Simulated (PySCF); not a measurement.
Gas-phase reaction: 2 CH₃SiH₂ + 3 Si(CH₃)₄ → 5 vinylsilane + 4 CH₄

Computed with PySCF and rigid-rotor harmonic-oscillator thermochemistry at 1 bar. † marks an energy on the PBE0/def2-TZVP geometry and frequencies; other levels use their own. MP2 and CCSD(T) freeze the core. Open shells (unrestricted): CH₃SiH₂ (multiplicity 2); the rest are closed-shell singlets. B3LYP is the form with VWN-RPA correlation. CH₃SiH₂: computed as isolated molecules; such fragments, hydroxides, amides, oligomers or adducts are transient or little studied in the gas. MP2 isn't extrapolated to the basis-set limit; its ΔH°(298 K) is 525.6 kJ in def2-SVP and 576.8 kJ in def2-TZVPP. CCSD(T) isn't extrapolated to the basis-set limit. The harmonic model lacks anharmonicity and excited electronic states, which grow with temperature; levels with a mode under 35 cm⁻¹ are left out. Internal rotation in CH₃SiH₂, Si(CH₃)₄, vinylsilane is treated as a harmonic vibration of one conformer, which makes the entropy rough.

ΔH° and ΔS° at 298 K: B3LYP/def2-TZVP† 431 kJ, 570 J/K; CCSD(T)/def2-SVP† 444 kJ, 570 J/K; MP2/def2-SVP† 526 kJ, 570 J/K; PBE/def2-SVP 538 kJ, 571 J/K.

With the heat capacities included, give log10 K (1 bar) at 800, 1200, 1800, 2000, 2500 K from B3LYP/def2-TZVP†, CCSD(T)/def2-SVP†, MP2/def2-SVP†, PBE/def2-SVP.


```csv
T (K),B3LYP/def2-TZVP†,CCSD(T)/def2-SVP†,MP2/def2-SVP†,PBE/def2-SVP
800,0.7,-0.1,-5.5,-6.2
1200,9.4,8.8,5.2,4.7
1800,14.8,14.4,12.0,11.7
2000,15.8,15.4,13.3,13.0
2500,17.5,17.2,15.5,15.3
```
